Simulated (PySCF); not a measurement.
Gas-phase reaction: TiCl₃NH₂ + HCl ⇌ TiCl₄.NH₃

Method: PySCF energies plus ideal-gas RRHO corrections (1 bar). † marks an energy on the PBE0/def2-TZVP geometry and frequencies; other levels use their own. All species are closed-shell singlets. B3LYP is the form with VWN-RPA correlation. Adducts (TiCl₄.NH₃) have no counterpoise correction, and HF, PBE, BLYP, B3LYP and PBE0 lack dispersion. TiCl₃NH₂, TiCl₄.NH₃: computed as isolated molecules; such fragments, hydroxides, amides, oligomers or adducts are transient or little studied in the gas.

PBE0/def2-SVP† gives ΔH°(298 K) = -133 kJ.

Task: What do PBE/def2-SVP, HF/def2-TZVP†, B3LYP/def2-TZVP† give?

Result: PBE/def2-SVP: -134 kJ; HF/def2-TZVP†: -98 kJ; B3LYP/def2-TZVP†: -104 kJ. For scale, ΔH°(298 K) is -133 kJ at this level, -124 kJ at ωB97M-V/def2-TZVP†, and runs from -151 to -97 kJ over the 17 levels computed.
